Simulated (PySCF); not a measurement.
Gas-phase reaction: GaH + H2O → GaOH + H2

Computed with PySCF and rigid-rotor harmonic-oscillator thermochemistry at 1 bar. † marks an energy on the PBE0/def2-TZVP geometry and frequencies. MP2 freezes the core. All species are closed-shell singlets. Ga: all electrons, no relativistic terms. GaH, GaOH: computed as isolated molecules; such fragments, hydroxides, amides, oligomers or adducts are transient or little studied in the gas. MP2 isn't extrapolated to the basis-set limit.

| level | ΔH°(298 K), kJ |
|---|---|
| BLYP/def2-TZVP† | … |
| MP2/def2-SVP† | … |
| MP2/def2-TZVPP† | -135 |
| PBE0/def2-SVP† | -124 |
| LDA/def2-TZVP† | -137 |
| ωB97X-V/def2-TZVP† | … |

### Question
Some entries are withheld; supply them.

### Answer

- BLYP/def2-TZVP†, ΔH°(298 K), kJ: -137
- MP2/def2-SVP†, ΔH°(298 K), kJ: -134
- ωB97X-V/def2-TZVP†, ΔH°(298 K), kJ: -129
